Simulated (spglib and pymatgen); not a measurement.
```cif
data_N4S12Sm12
_chemical_formula_sum 'Sm12 S12 N4'
_space_group_name_H-M_alt 'Pnma'
_space_group_IT_number 62
_space_group_name_Hall '-P 2ac 2n'
_cell_length_a 12.17628
_cell_length_b 3.94812
_cell_length_c 13.02506
_cell_angle_alpha 90.000
_cell_angle_beta 90.000
_cell_angle_gamma 90.000
loop_
_atom_site_label
_atom_site_type_symbol
_atom_site_symmetry_multiplicity
_atom_site_Wyckoff_symbol
_atom_site_fract_x
_atom_site_fract_y
_atom_site_fract_z
_atom_site_occupancy
Sm1 Sm 4 c 0.04533 0.25000 0.14654 1
Sm2 Sm 4 c 0.21547 0.25000 0.86317 1
Sm3 Sm 4 c 0.07329 0.25000 0.63003 1
S1 S 4 c 0.27393 0.25000 0.19334 1
S2 S 4 c 0.08851 0.25000 0.39505 1
S3 S 4 c 0.36536 0.25000 0.49282 1
N1 N 4 c 0.04007 0.25000 0.79817 1
```

Question: List the strongest reflections for Mo Kα radiation (λ = 0.71073 Å).

Answer: Simulated powder pattern, Mo Kα, λ = 0.71073 Å (kinematic, ideal powder, no thermal factors, no anomalous dispersion; the 30 strongest lines at most, above 1 %, up to 2θ = 45°):

```tsv
2θ (°)	d (Å)	I/Imax (%)	hkl
7.39	5.515	15	(201)
11.84	3.445	100	(302)
12.32	3.313	62	(210)
12.53	3.256	74	(004)
12.54	3.253	74	(112)
12.71	3.210	19	(211)
13.77	2.964	10	(401)+(303)
14.37	2.840	34	(113)
14.77	2.766	32	(311)
15.51	2.634	10	(213)
15.74	2.596	48	(312)
16.95	2.411	22	(410)
17.07	2.394	12	(501)
17.24	2.371	12	(313)+(411)
17.61	2.322	71	(214)
17.93	2.281	12	(502)
19.26	2.124	15	(503)
19.99	2.048	16	(215)
20.73	1.975	19	(512)
20.74	1.974	38	(020)
21.14	1.938	12	(414)+(602)
21.40	1.914	27	(306)
21.80	1.879	16	(116)
22.71	1.805	24	(610)
23.81	1.722	20	(316)+(604)
23.95	1.713	33	(322)
24.30	1.688	26	(024)
26.02	1.579	21	(614)
29.97	1.374	19	(326)
32.87	1.256	24	(912)+(028)
```

Coordinates from mp-4038 of the Materials Project (computed, not measured). By spglib and pymatgen, symprec 0.01 Å.
